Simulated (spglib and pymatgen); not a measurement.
# KSr(BiO3)2 in I-42m

Space group I-42m (No. 121); a = 5.992 Å, b = 5.992 Å, c = 8.718 Å, α = 90.00°, β = 90.00°, γ = 90.00°

| atom | site | symmetry | x | y | z |
|---|---|---|---|---|---|
| K | 2a | -42m | 0.0000 | 0.0000 | 0.0000 |
| Sr | 2b | -42m | 0.0000 | 0.0000 | 0.5000 |
| Bi | 4d | -4.. | 0.0000 | 0.5000 | 0.2500 |
| O | 8i | ..m | 0.3093 | 0.3093 | 0.2328 |
| O | 4c | 222. | 0.0000 | 0.5000 | 0.0000 |

Problem. List all atoms of the conventional cell.

Solution. 20 atoms, in fractional coordinates:

```tsv
atom	x	y	z
K	0.0000	0.0000	0.0000
K	0.5000	0.5000	0.5000
Sr	0.0000	0.0000	0.5000
Sr	0.5000	0.5000	0.0000
Bi	0.0000	0.5000	0.2500
Bi	0.0000	0.5000	0.7500
Bi	0.5000	0.0000	0.2500
Bi	0.5000	0.0000	0.7500
O	0.1907	0.1907	0.7328
O	0.1907	0.8093	0.2672
O	0.3093	0.3093	0.2328
O	0.3093	0.6907	0.7672
O	0.6907	0.3093	0.7672
O	0.6907	0.6907	0.2328
O	0.8093	0.1907	0.2672
O	0.8093	0.8093	0.7328
O	0.0000	0.5000	0.0000
O	0.0000	0.5000	0.5000
O	0.5000	0.0000	0.0000
O	0.5000	0.0000	0.5000
```

The structure is the DFT-relaxed one (GGA, GGA+U or r2SCAN) of Materials Project entry mp-1223282. (spglib and pymatgen; tolerance 0.01 Å.)
